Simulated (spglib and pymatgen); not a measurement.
Space group I4/mmm (No. 139); a = b = 3.901 Å, c = 12.681 Å, α = β = γ = 90.00°

| atom | site | symmetry | x | y | z |
|---|---|---|---|---|---|
| Sr | 4e | 4mm | 0.0000 | 0.0000 | 0.3544 |
| Ru | 2a | 4/mmm | 0.0000 | 0.0000 | 0.0000 |
| O | 4e | 4mm | 0.0000 | 0.0000 | 0.1616 |
| O | 4c | mmm. | 0.0000 | 0.5000 | 0.0000 |

### Question
What layers does a cut along (001) meet, and what is the surface unit cell?

### Answer
Surface mesh 3.901 Å × 3.901 Å, angle 90.0°, area 15.22 Å². The stacking repeats (up to a lateral shift) every 6.340 Å. Layers (atoms within 0.1 Å grouped), per mesh:

```csv
layer,height (Å),atoms,formal charge,gap to next (Å)
1,0.00,O,-2,0.20
2,0.20,Sr,+2,1.85
3,2.05,O2 Ru,0,1.85
4,3.90,Sr,+2,0.20
5,4.10,O,-2,2.24
```

With formal charges Sr +2, Ru +4, O -2: the layers are charged, but a repeat unit that starts at layer 1 has no dipole, Tasker type II (non-polar for that cut).

The structure is the DFT-relaxed one (GGA, GGA+U or r2SCAN) of Materials Project entry mp-4596. (spglib and pymatgen; tolerance 0.01 Å.)
